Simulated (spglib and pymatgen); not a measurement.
Space group R-3m, hexagonal axes (No. 166); a = b = 4.2393 Å, c = 26.6234 Å, α = β = 90.00°, γ = 120.00°

```json
[
 {"atom": "Ni", "site": "6c", "symmetry": "3m", "x": "0.0000", "y": "0.0000", "z": "0.4006"},
 {"atom": "Sn", "site": "6c", "symmetry": "3m", "x": "0.0000", "y": "0.0000", "z": "0.2995"},
 {"atom": "Sn", "site": "6c", "symmetry": "3m", "x": "0.0000", "y": "0.0000", "z": "0.1110"},
 {"atom": "Au", "site": "3b", "symmetry": "-3m", "x": "0.0000", "y": "0.0000", "z": "0.5000"}
]
```

**Question.** List all atoms of the conventional cell.

**Answer.** 21 atoms, in fractional coordinates:

```json
[
 {"atom": "Ni", "x": "0.0000", "y": "0.0000", "z": "0.4006"},
 {"atom": "Ni", "x": "0.0000", "y": "0.0000", "z": "0.5994"},
 {"atom": "Ni", "x": "0.3333", "y": "0.6667", "z": "0.0673"},
 {"atom": "Ni", "x": "0.3333", "y": "0.6667", "z": "0.2661"},
 {"atom": "Ni", "x": "0.6667", "y": "0.3333", "z": "0.7339"},
 {"atom": "Ni", "x": "0.6667", "y": "0.3333", "z": "0.9327"},
 {"atom": "Sn", "x": "0.0000", "y": "0.0000", "z": "0.2995"},
 {"atom": "Sn", "x": "0.0000", "y": "0.0000", "z": "0.7005"},
 {"atom": "Sn", "x": "0.3333", "y": "0.6667", "z": "0.3672"},
 {"atom": "Sn", "x": "0.3333", "y": "0.6667", "z": "0.9662"},
 {"atom": "Sn", "x": "0.6667", "y": "0.3333", "z": "0.0338"},
 {"atom": "Sn", "x": "0.6667", "y": "0.3333", "z": "0.6328"},
 {"atom": "Sn", "x": "0.0000", "y": "0.0000", "z": "0.1110"},
 {"atom": "Sn", "x": "0.0000", "y": "0.0000", "z": "0.8890"},
 {"atom": "Sn", "x": "0.3333", "y": "0.6667", "z": "0.5557"},
 {"atom": "Sn", "x": "0.3333", "y": "0.6667", "z": "0.7777"},
 {"atom": "Sn", "x": "0.6667", "y": "0.3333", "z": "0.2223"},
 {"atom": "Sn", "x": "0.6667", "y": "0.3333", "z": "0.4443"},
 {"atom": "Au", "x": "0.0000", "y": "0.0000", "z": "0.5000"},
 {"atom": "Au", "x": "0.3333", "y": "0.6667", "z": "0.1667"},
 {"atom": "Au", "x": "0.6667", "y": "0.3333", "z": "0.8333"}
]
```

The structure is the DFT-relaxed one (GGA, GGA+U or r2SCAN) of Materials Project entry mp-568925. By spglib and pymatgen, symprec 0.01 Å.
